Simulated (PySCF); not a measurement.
Gas-phase reaction: C3H7 (i-propyl) = C2H6 + CH

Method: PySCF energies (xtb for GFN2) plus ideal-gas RRHO corrections (1 bar). 'Table' is the NASA 1993 thermochemical table (part measured, part estimated). † marks an energy on the PBE0/def2-TZVP geometry and frequencies; other levels use their own. 6-31G* has spherical d functions here. Open shells (unrestricted): C3H7 (i-propyl) (multiplicity 2), CH (multiplicity 2, electronic degeneracy 4); the rest are closed-shell singlets. GFN2 has no spin-polarisation term. Spin-orbit splitting is ignored; it lowers the true energy and changes the entropy of CH. B3LYP is the form with VWN-RPA correlation. The harmonic model lacks anharmonicity and excited electronic states, which grow with temperature; levels with a mode under 35 cm⁻¹ are left out. Internal rotation in C3H7 (i-propyl), C2H6 is treated as a harmonic vibration of one conformer, which makes the entropy rough. The table's entry may be an old estimate for C3H7 (i-propyl), CH (not checked at source). Warning, spin contamination: CH (B3LYP/def2-TZVP†, BLYP/def2-TZVP†, PBE/def2-SVP, PBE0/def2-SVP†, r2SCAN/def2-TZVP†, ωB97M-V/def2-TZVP†).

```json
[
 {"level": "table", "ΔH°(298 K), kJ": "420.2", "minus table": "-", "ΔG°(2500 K), kJ": "99.3"},
 {"level": "B3LYP/6-31G*", "ΔH°(298 K), kJ": "430.3", "minus table": "10.1", "ΔG°(2500 K), kJ": "147.6"},
 {"level": "B3LYP/def2-TZVP†", "ΔH°(298 K), kJ": "421.4", "minus table": "1.2", "ΔG°(2500 K), kJ": "142.8"},
 {"level": "BLYP/def2-TZVP†", "ΔH°(298 K), kJ": "415.6", "minus table": "-4.6", "ΔG°(2500 K), kJ": "137.0"},
 {"level": "GFN2-xTB", "ΔH°(298 K), kJ": "488.4", "minus table": "68.2", "ΔG°(2500 K), kJ": "229.3"},
 {"level": "PBE/def2-SVP", "ΔH°(298 K), kJ": "475.7", "minus table": "55.5", "ΔG°(2500 K), kJ": "197.4"},
 {"level": "PBE0/def2-SVP†", "ΔH°(298 K), kJ": "469.0", "minus table": "48.8", "ΔG°(2500 K), kJ": "190.4"},
 {"level": "r2SCAN/def2-TZVP†", "ΔH°(298 K), kJ": "456.4", "minus table": "36.2", "ΔG°(2500 K), kJ": "177.7"},
 {"level": "ωB97M-V/def2-TZVP†", "ΔH°(298 K), kJ": "427.8", "minus table": "7.6", "ΔG°(2500 K), kJ": "149.2"}
]
```
